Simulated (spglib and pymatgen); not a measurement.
InGaBr4: one structure

The cell below is in an arbitrary setting: basis, origin, orientation and order of atoms are not standard.

```yaml
crystal:
  lattice:
    - [-4.88616, 3.23861, -4.68912]
    - [-11.17008, -2.60165, -2.17481]
    - [-6.16477, 5.53171, 10.24437]
  atoms:
    - { symbol: Br, position: [0.36780, 0.33619, 0.48450] }
    - { symbol: Br, position: [0.36686, 0.67299, 0.46972] }
    - { symbol: Br, position: [0.83524, 0.67299, 0.96972] }
    - { symbol: Br, position: [0.46884, 0.57101, 0.17800] }
    - { symbol: Br, position: [0.10804, 0.92331, 0.93677] }
    - { symbol: Br, position: [0.79618, 0.90781, 0.16322] }
    - { symbol: Br, position: [0.38414, 0.96402, 0.70105] }
    - { symbol: Br, position: [0.50790, 0.33619, 0.98450] }
    - { symbol: Br, position: [0.19604, 0.32069, 0.21095] }
    - { symbol: Br, position: [0.71066, 0.32069, 0.71095] }
    - { symbol: Br, position: [0.06818, 0.27998, 0.94667] }
    - { symbol: Br, position: [0.91994, 0.27998, 0.44667] }
    - { symbol: Br, position: [0.93722, 0.57101, 0.67800] }
    - { symbol: Br, position: [0.59342, 0.92331, 0.43677] }
    - { symbol: Br, position: [0.93628, 0.90781, 0.66322] }
    - { symbol: Br, position: [0.23590, 0.96402, 0.20105] }
    - { symbol: Ga, position: [0.15028, 0.83909, 0.12082] }
    - { symbol: Ga, position: [0.58446, 0.40491, 0.52690] }
    - { symbol: Ga, position: [0.15380, 0.40491, 0.02690] }
    - { symbol: Ga, position: [0.71962, 0.83909, 0.62082] }
    - { symbol: In, position: [0.76099, 0.62200, 0.32386] }
    - { symbol: In, position: [0.73419, 0.12200, 0.32386] }
    - { symbol: In, position: [0.54309, 0.62200, 0.82386] }
    - { symbol: In, position: [0.56989, 0.12200, 0.82386] }
```

Reduce this cell to its standard setting and name the space group.

Monoclinic, point group 2/m, Pearson symbol mP24; the primitive cell holds 24 atoms. Sites, in one of the equivalent choices of origin:

Space group P2/c (No. 13); a = 8.9397 Å, b = 7.5067 Å, c = 13.1739 Å, α = 90.00°, β = 105.86°, γ = 90.00°

| atom | site | symmetry | x | y | z |
|---|---|---|---|---|---|
| In | 2e | 2 | 0.0000 | 0.1089 | 0.2500 |
| In | 2f | 2 | 0.5000 | 0.5822 | 0.2500 |
| Ga | 4g | 1 | 0.2171 | 0.7153 | 0.4530 |
| Br | 4g | 1 | 0.3420 | 0.0741 | 0.8728 |
| Br | 4g | 1 | 0.2858 | 0.4299 | 0.4106 |
| Br | 4g | 1 | 0.3013 | 0.2427 | 0.1371 |
| Br | 4g | 1 | 0.0510 | 0.2342 | 0.6041 |

Structure: Materials Project mp-541283, relaxed with DFT. By spglib and pymatgen, symprec 0.01 Å.
